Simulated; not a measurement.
Geometry (Å), basis def2-TZVP:
```xyz
3

B      1.15432    -0.03780     0.05075
N     -0.06390     0.01939    -0.00721
H     -1.08451     0.06734    -0.05578
```

Output of a run of the program:

```
WARN dft: RAYON_NUM_THREADS=1 ignored (pool sized by the plan → 1); use --threads N
Functional definition: B3LYP
integrals: 0.01 GiB planned
368 factors; their error is unknown
mean field: 0.11 GiB planned
mean field evaluation 1: about -2142.8185 eV, gradient 1.2e2 eV
mean field evaluation 2: about -1994.5140 eV, gradient 2.0e2 eV
mean field evaluation 4: about -2168.7232 eV, gradient 1.4e1 eV
mean field evaluation 8: about -2169.1191 eV, gradient 3.1e-2 eV
mean field evaluation 16: about -2169.1213 eV, gradient 1.2e-5 eV
mean field -2169.12125507 eV, -79.7137358406 hartree, gradient 1.2e-5 eV, S^2 0.000000; 2 other end points of the search recorded, 0 dependent functions left out
the calculation of the forces begins
reference -2169.12142357 eV, -79.7137420329 hartree; 6, 6 occupied and 62, 62 virtual orbitals, 368 factors
relax step   1: F+E_penalty+E_count = -2169.17110247 eV  Δ(F+E_penalty+E_count) = +0.000e0 eV  max|allowed force component| = 2.050e0 eV/Å  Δτ_max = 0.0000 Å  (49 SCF iters, accepted)
these checks for a lower state are left out or cut short: starts, cluster_reference, orbital_swaps, neighbouring_geometries, increment
integrals: 0.01 GiB planned
368 factors; their error is unknown
mean field: 0.11 GiB planned
mean field -2169.14662825 eV, -79.7146682878 hartree, gradient 2.5e-5 eV, S^2 0.000000; 0 other end points of the search recorded, 0 dependent functions left out
the calculation of the forces begins
reference -2169.14679535 eV, -79.7146744287 hartree; 6, 6 occupied and 62, 62 virtual orbitals, 368 factors
relax step   2: F+E_penalty+E_count = -2169.19654296 eV  Δ(F+E_penalty+E_count) = -2.544e-2 eV  max|allowed force component| = 1.657e-1 eV/Å  Δτ_max = 0.0167 Å  (33 SCF iters, accepted)
these checks for a lower state are left out or cut short: starts, cluster_reference, orbital_swaps, neighbouring_geometries, increment
integrals: 0.01 GiB planned
368 factors; their error is unknown
mean field: 0.11 GiB planned
mean field evaluation 32: about -2169.1447 eV, gradient 3.3e-1 eV
mean field -2169.14696308 eV, -79.7146805925 hartree, gradient 2.5e-5 eV, S^2 0.000000; 0 other end points of the search recorded, 0 dependent functions left out
the calculation of the forces begins
reference -2169.14713002 eV, -79.7146867274 hartree; 6, 6 occupied and 62, 62 virtual orbitals, 368 factors
relax step   3: F+E_penalty+E_count = -2169.19688730 eV  Δ(F+E_penalty+E_count) = -3.443e-4 eV  max|allowed force component| = 4.756e-3 eV/Å  Δτ_max = 0.0028 Å  (35 SCF iters, accepted)
these checks for a lower state are left out or cut short: starts, cluster_reference, orbital_swaps, neighbouring_geometries, increment
integrals: 0.01 GiB planned
368 factors; their error is unknown
mean field: 0.11 GiB planned
mean field -2169.14696335 eV, -79.7146806025 hartree, gradient 2.5e-5 eV, S^2 0.000000; 0 other end points of the search recorded, 0 dependent functions left out
the calculation of the forces begins
reference -2169.14713029 eV, -79.7146867375 hartree; 6, 6 occupied and 62, 62 virtual orbitals, 368 factors
relax step   4: F+E_penalty+E_count = -2169.19688742 eV  Δ(F+E_penalty+E_count) = -1.210e-7 eV  max|allowed force component| = 1.848e-4 eV/Å  Δτ_max = 0.0000 Å  (35 SCF iters, accepted)
integrals: 0.01 GiB planned
368 factors; their error is unknown
mean field: 0.11 GiB planned
mean field evaluation 64: about -2169.1469 eV, gradient 1.9e-1 eV
mean field -2169.14696335 eV, -79.7146806025 hartree, gradient 2.5e-5 eV, S^2 0.000000; 3 other end points of the search recorded, 0 dependent functions left out
the calculation of the forces begins
reference -2169.14713029 eV, -79.7146867375 hartree; 6, 6 occupied and 62, 62 virtual orbitals, 368 factors
Total energy: -2169.19705436 eV, -79.7165214132 hartree
Atom 0 at     1.135855    -0.036937     0.049871 Å, force    -0.000156    -0.000011     0.000002 eV/Å
Atom 1 at    -0.060899     0.019254    -0.007068 Å, force     0.000185     0.000031    -0.000013 eV/Å
Atom 2 at    -1.069045     0.066616    -0.055048 Å, force    -0.000029    -0.000020     0.000010 eV/Å
Dipole moment:     0.709796    -0.033328     0.033771 e Å
```

Task: Write an input that produces this run.

Result: This is not unique; one that fits is 
Input for the program:
```yaml
crystal:
  periodic: [false, false, false]
  atoms:
    - {symbol: B, position_ang: [1.15432292, -0.03780322, 0.05074968]}
    - {symbol: N, position_ang: [-0.06389882, 0.01939294, -0.00720945]}
    - {symbol: H, position_ang: [-1.08451266, 0.06734312, -0.05578458]}
basis:
  gaussian:
    orbitals: def2-TZVP
hamiltonian:
  xc: b3lyp
  dispersion: d3bj
total_charge: 1
relax: {f_tol: 0.002, max_steps: 150}
```
